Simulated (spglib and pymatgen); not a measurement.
An unreduced description of a crystal follows.

```
CELL_PARAMETERS angstrom
     -6.54837     0.77332     5.79460
     -4.81184    -2.32060    -5.10050
      7.32892    -1.67933     4.57706
ATOMIC_POSITIONS crystal
  Al 0.59897 0.71530 0.35633
  Al 0.09897 0.71010 0.85573
  B  0.73717 0.27900 0.55853
  B  0.23717 0.42280 0.92993
  Be 0.96547 0.88840 0.66753
  Be 0.46547 0.27000 0.27753
  O  0.18247 0.40320 0.73213
  O  0.52387 0.68540 0.50053
  O  0.27387 0.18010 0.25263
  O  0.74247 0.96950 0.25803
  O  0.46097 0.93190 0.93903
  O  0.24247 0.74290 0.24103
  O  0.96097 0.21750 0.99703
  O  0.10997 0.04850 0.68673
  O  0.77387 0.59510 0.30923
  O  0.02387 0.58980 0.56133
  O  0.91677 0.64750 0.87843
  O  0.68247 0.18920 0.64693
  O  0.41677 0.41350 0.96923
  O  0.60997 0.39890 0.54733
  Y  0.43617 0.40180 0.69943
  Y  0.26337 0.69620 0.51203
  Y  0.93617 0.69800 0.18703
  Y  0.76337 0.05800 0.02883
```

Question: What is the symmetry of this crystal? Give space group, standard cell and sites.

Answer: Monoclinic, point group 2, Pearson symbol mP24; the primitive cell holds 24 atoms. Sites, in one of the equivalent choices of origin:

Space group P2₁ (No. 4); a = 4.755 Å, b = 7.379 Å, c = 7.386 Å, α = 90.00°, β = 90.26°, γ = 90.00°

```tsv
atom	site	symmetry	x	y	z
Y	2a	1	0.5084	0.1624	0.4225
Y	2a	1	0.5062	0.8352	0.0957
Be	2a	1	0.0550	0.8645	0.3858
Al	2a	1	0.9997	0.4980	0.2477
B	2a	1	0.0643	0.1362	0.1138
O	2a	1	0.2074	0.0815	0.9356
O	2a	1	0.7804	0.4229	0.4218
O	2a	1	0.2217	0.6729	0.3208
O	2a	1	0.2046	0.3158	0.1624
O	2a	1	0.2790	0.3600	0.6138
O	2a	1	0.7585	0.1415	0.1048
O	2a	1	0.1803	0.0090	0.2449
```

The structure is the DFT-relaxed one (GGA, GGA+U or r2SCAN) of Materials Project entry mp-1216100. Analysis: spglib and pymatgen, 0.01 Å.
